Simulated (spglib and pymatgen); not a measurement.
A powder of Cs₄Tl₂O is trigonal.

Simulated powder pattern, Cu Kα, λ = 1.54184 Å (kinematic, ideal powder, no thermal factors, no anomalous dispersion; the 18 strongest lines at most, above 1 %, up to 2θ = 90°):

```csv
2θ (°),I/Imax (%)
9.24,17
11.81,9.9
14.26,12
24.82,21
25.58,26
27.98,100
35.94,17
37.01,3.8
40.54,14
43.71,15
46.60,15
46.65,4.1
51.33,14
52.70,8.5
59.51,3.6
67.02,4.5
70.80,5.7
88.80,3.9
```

Q: Index the lines and give the lattice centring and cell parameters.

A: Centring R, a = 12.4261 Å, b = 12.4261 Å, c = 20.8954 Å, α = 90.00°, β = 90.00°, γ = 120.00°. Lines: 9.24° (1 0 -1 1), 11.81° (0 1 -1 2), 14.26° (1 1 -2 0), 24.82° (3 0 -3 0), 25.58° (0006), 27.98° (3 0 -3 3)+(0 3 -3 3), 35.94° (0 3 -3 6)+(3 0 -3 6), 37.01° (3 1 -4 5), 40.54° (4 1 -5 3)+(1 4 -5 3), 43.71° (3 3 -6 0), 46.60° (3 0 -3 9)+(0 3 -3 9), 46.65° (1 4 -5 6)+(4 1 -5 6), 51.33° (3 3 -6 6), 52.70° (0 6 -6 3)+(6 0 -6 3), 59.51° (4 4 -8 0), 67.02° (1 7 -8 3)+(7 1 -8 3), 70.80° (3 6 -9 3)+(6 3 -9 3), 88.80° (7 4 -11 3)+(4 7 -11 3). The structure behind the pattern has space group R-3m, hexagonal axes (No. 166); the lines alone need not fix it.

Structure: Materials Project mp-1192166, relaxed with DFT. (spglib and pymatgen; tolerance 0.01 Å.)
